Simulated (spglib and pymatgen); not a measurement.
Simulated powder pattern, Co Kα, λ = 1.79026 Å (kinematic, ideal powder, no thermal factors, no anomalous dispersion; the 14 strongest lines at most, above 1 %, up to 2θ = 90°):

| 2θ (°) | I/Imax (%) |
|---|---|
| 16.78 | 30 |
| 16.79 | 30 |
| 29.29 | 30 |
| 30.65 | 100 |
| 33.94 | 14 |
| 35.15 | 40 |
| 37.54 | 14 |
| 41.08 | 11 |
| 43.19 | 33 |
| 46.66 | 12 |
| 51.97 | 19 |
| 56.03 | 17 |
| 57.53 | 22 |
| 63.53 | 11 |

Question: To which candidate does the pattern belong?
A) K2VAgSe4, Fddd, origin choice 1 (No. 70), a = 6.0278 Å, b = 13.6433 Å, c = 23.5653 Å, α = β = γ = 90.00°
B) Rb2NbAgSe4, Fddd, origin choice 1 (No. 70), a = 6.1555 Å, b = 14.3671 Å, c = 24.9354 Å, α = β = γ = 90.00°
C) Rb2VAgSe4, Fddd, origin choice 1 (No. 70), a = 6.0515 Å, b = 14.1516 Å, c = 24.5376 Å, α = β = γ = 90.00°
D) VAg(PSe3)2, C2 (No. 5), a = 6.3831 Å, b = 11.1868 Å, c = 7.6749 Å, α = γ = 90.00°, β = 105.33°

Answer: C, Rb2VAgSe4, Fddd, origin choice 1 (No. 70), a = 6.0515 Å, b = 14.1516 Å, c = 24.5376 Å, α = β = γ = 90.00°

Other candidates: K2VAgSe4, DFT-relaxed, Materials Project mp-14634; VAg(PSe3)2, DFT-relaxed, Materials Project mp-6543; Rb2NbAgSe4, DFT-relaxed, Materials Project mp-9764.

Coordinates from mp-14635 of the Materials Project (computed, not measured). By spglib and pymatgen, symprec 0.01 Å.
